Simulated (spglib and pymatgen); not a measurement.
## Ce2O3: a form to analyse

A powder of Ce$_{2}$O$_{3}$ is trigonal.

Simulated powder pattern, Cu Kα, λ = 1.54184 Å (kinematic, ideal powder, no thermal factors, no anomalous dispersion; the 18 strongest lines at most, above 1 %, up to 2θ = 90°):

```json
[
 {"2θ (°)": "26.59", "I/Imax (%)": "30"},
 {"2θ (°)": "30.32", "I/Imax (%)": "26"},
 {"2θ (°)": "30.68", "I/Imax (%)": "100"},
 {"2θ (°)": "40.76", "I/Imax (%)": "28"},
 {"2θ (°)": "46.94", "I/Imax (%)": "34"},
 {"2θ (°)": "54.09", "I/Imax (%)": "26"},
 {"2θ (°)": "54.76", "I/Imax (%)": "4.0"},
 {"2θ (°)": "56.91", "I/Imax (%)": "27"},
 {"2θ (°)": "57.13", "I/Imax (%)": "18"},
 {"2θ (°)": "63.89", "I/Imax (%)": "6.9"},
 {"2θ (°)": "69.69", "I/Imax (%)": "3.7"},
 {"2θ (°)": "74.38", "I/Imax (%)": "9.9"},
 {"2θ (°)": "74.95", "I/Imax (%)": "3.1"},
 {"2θ (°)": "76.97", "I/Imax (%)": "15"},
 {"2θ (°)": "82.21", "I/Imax (%)": "8.7"},
 {"2θ (°)": "82.94", "I/Imax (%)": "6.6"},
 {"2θ (°)": "87.24", "I/Imax (%)": "5.5"},
 {"2θ (°)": "87.74", "I/Imax (%)": "7.0"}
]
```

### Question
What lattice and cell parameters give these lines?

### Answer
Centring P, a = 3.871 Å, b = 3.871 Å, c = 5.896 Å, α = 90.00°, β = 90.00°, γ = 120.00°. Lines: 26.59° (1 0 -1 0), 30.32° (0002), 30.68° (0 1 -1 1)+(1 0 -1 1), 40.76° (0 1 -1 2)+(1 0 -1 2), 46.94° (1 1 -2 0), 54.09° (1 0 -1 3)+(0 1 -1 3), 54.76° (2 0 -2 0), 56.91° (1 1 -2 2), 57.13° (2 0 -2 1)+(0 2 -2 1), 63.89° (2 0 -2 2)+(0 2 -2 2), 69.69° (0 1 -1 4)+(1 0 -1 4), 74.38° (0 2 -2 3)+(2 0 -2 3), 74.95° (2 1 -3 0), 76.97° (1 2 -3 1)+(2 1 -3 1), 82.21° (1 1 -2 4), 82.94° (1 2 -3 2)+(2 1 -3 2), 87.24° (3 0 -3 0), 87.74° (1 0 -1 5)+(0 1 -1 5). The structure behind the pattern has space group P-3m1 (No. 164); the lines alone need not fix it.

Coordinates from mp-2721 of the Materials Project (computed, not measured). Worked out with spglib and pymatgen to 0.01 Å.
